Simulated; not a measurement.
Dissociation curve of SiH, doublet. Each curve is given relative to its own lowest point between 1.25 and 1.91 Å, where full CI is lowest.

```
R / Å      A      B      C
-----  -----  -----  -----
1.01   467.4  473.9  475.5
1.11   251.5  257.3  260.0
1.18   153.5  158.8  161.4
1.25    86.7   91.2   93.5
1.29    59.4   63.4   65.4
1.36    26.4   29.4   30.8
1.39    17.0   19.5   20.7
1.43     8.1    9.9   10.7
1.46     3.8    5.0    5.6
1.53     0.0    0.0    0.0
1.62     5.1    3.5    2.8
1.70    16.2   13.0   11.9
1.80    35.4   30.4   29.0
1.91    60.5   53.4   52.3
2.07    99.8   89.5   89.9
2.26   145.4  131.4  135.4
2.53   201.4  182.4  195.0
2.82   245.3  222.1  243.4
3.11       —  246.1  271.1
3.52       —  261.6  289.4
4.11       —  268.0  296.9
4.84       —  269.5  298.6
```

Energies in kJ/mol.

### Question
Which curve belongs to which method? The methods are CASSCF(5,5)/aug-cc-pVTZ run with an electronic-structure code; CCSD(T) on ROHF/aug-cc-pVTZ, frozen core; unrestricted PBE/aug-cc-pVTZ.

### Answer
A is ROCCSD(T); B is CASSCF(5,5); C is UKS-PBE.

Dashes: no converged value, or the column stops at the first point that the program doubted or that broke a chosen test of continuity, which isn't proof of a fault.

The unrestricted determinant behind UKS-PBE is spin-contaminated at 2.82 to 4.84 Å (<S²> up to 1.8, against 0.75 for a pure doublet). The T1 diagnostic of CCSD on the restricted reference of ROCCSD(T) exceeds 0.045 at 2.53 to 2.82 Å.
